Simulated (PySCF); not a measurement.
Gas-phase reaction: SnI4 + SnF4 = 2 SnI2 + 4 F

Computed with PySCF and rigid-rotor harmonic-oscillator thermochemistry at 1 bar. † marks an energy on the PBE0/def2-TZVP geometry and frequencies; other levels use their own. Open shells (unrestricted): F (multiplicity 2); the rest are closed-shell singlets. Spin-orbit splitting is ignored; it lowers the true energy and changes the entropy of F. I, Sn: scalar-relativistic def2 core potential, no spin-orbit coupling.

```json
[
 {"level": "BLYP/def2-TZVP†", "ΔH°(298 K), kJ": "…"},
 {"level": "M06-2X/def2-TZVP†", "ΔH°(298 K), kJ": "1509"},
 {"level": "PBE0/def2-SVP†", "ΔH°(298 K), kJ": "1346"},
 {"level": "PBE0/def2-TZVP", "ΔH°(298 K), kJ": "…"},
 {"level": "r2SCAN/def2-TZVP†", "ΔH°(298 K), kJ": "1472"},
 {"level": "ωB97M-V/def2-TZVP†", "ΔH°(298 K), kJ": "…"}
]
```

Task: Fill in the missing entries.

Result: 
- BLYP/def2-TZVP†, ΔH°(298 K), kJ: 1410
- PBE0/def2-TZVP, ΔH°(298 K), kJ: 1416
- ωB97M-V/def2-TZVP†, ΔH°(298 K), kJ: 1480
